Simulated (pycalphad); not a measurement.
An equivalent pycalphad script:

```python
from pycalphad import Database, equilibrium, calculate, variables as v
import numpy as np
db = Database('COST507.tdb')
comps = ['SN', 'ZN', 'VA']
phases = ['BCT_A5', 'HCP_ZN', 'LIQUID']
eq = equilibrium(db, comps, phases, {v.X('ZN'): 0.75, v.T: np.arange(900, 299, -25), v.P: 101325, v.N: 1}, output=['HM', 'SM'])
```

CALPHAD calculation (pycalphad, COST 507 light-alloy database (1999)), 1 atm. The database dates from 1999; later assessments differ in places, in temperatures and in the compounds included. Amounts are mole fractions of atoms.

Results at three of the temperatures:

```
T = 800.00 K, P = 101325 Pa, N = 1 mol of atoms
G = -47354 J/mol, H = 24373 J/mol, S = 89.66 J/(mol K)  (SER reference)
chemical potentials (J/mol): Sn -59731, Zn -43229
phase             fraction      x(Sn)      x(Zn)
LIQUID              1.0000     0.2500     0.7500
```

```
T = 575.00 K, P = 101325 Pa, N = 1 mol of atoms
G = -28679 J/mol, H = 11636 J/mol, S = 70.11 J/(mol K)  (SER reference)
chemical potentials (J/mol): Sn -34981, Zn -26578
phase             fraction      x(Sn)      x(Zn)
HCP_ZN              0.5999     0.0015     0.9985
LIQUID              0.4001     0.6226     0.3774
```

```
T = 350.00 K, P = 101325 Pa, N = 1 mol of atoms
G = -15519 J/mol, H = 1358 J/mol, S = 48.22 J/(mol K)  (SER reference)
chemical potentials (J/mol): Sn -18036, Zn -14680
phase             fraction      x(Sn)      x(Zn)
HCP_ZN              0.7494   1.73e-05     1.0000
BCT_A5              0.2506     0.9975     0.0025
```

Changes of the phase set, refined by bisection:

```
T (K)     phases above     phases below
-----  ---------------  ---------------
641.8           LIQUID  HCP_ZN + LIQUID
471.7  HCP_ZN + LIQUID  BCT_A5 + HCP_ZN
```

HCP_ZN is hcp (Zn); BCT_A5 is bct (Sn).
